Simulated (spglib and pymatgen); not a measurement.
Simulated powder pattern, Cu Kα, λ = 1.54184 Å (kinematic, ideal powder, no thermal factors, no anomalous dispersion; the 14 strongest lines at most, above 1 %, up to 2θ = 90°):

| 2θ (°) | I/Imax (%) |
|---|---|
| 14.29 | 20 |
| 14.44 | 37 |
| 20.22 | 14 |
| 20.37 | 39 |
| 24.20 | 15 |
| 24.84 | 34 |
| 25.26 | 29 |
| 28.80 | 65 |
| 29.11 | 100 |
| 32.31 | 18 |
| 36.09 | 28 |
| 41.10 | 14 |
| 41.41 | 66 |
| 43.82 | 14 |

Which structure gives this pattern?
(A) CsYbI3, Pnma (No. 62), a = 8.7846 Å, b = 12.3995 Å, c = 8.5711 Å, α = β = γ = 90.00°
(B) YbI3O11, P-1 (No. 2), a = 7.2061 Å, b = 7.4761 Å, c = 9.5666 Å, α = 79.83°, β = 84.85°, γ = 69.69°
(C) CsSnI3, Pnma (No. 62), a = 8.6778 Å, b = 12.6239 Å, c = 8.7297 Å, α = β = γ = 90.00°
(D) YbI2O, Pnma (No. 62), a = 8.7607 Å, b = 5.1255 Å, c = 11.4680 Å, α = β = γ = 90.00°

A, CsYbI3, Pnma (No. 62), a = 8.7846 Å, b = 12.3995 Å, c = 8.5711 Å, α = β = γ = 90.00°

Other candidates: CsSnI3, DFT-relaxed, Materials Project mp-568570; YbI2O, DFT-relaxed, Materials Project mp-1188247; YbI3O11, DFT-relaxed, Materials Project mp-1192937.

Structure: Materials Project mp-1185576, relaxed with DFT. By spglib and pymatgen, symprec 0.01 Å.
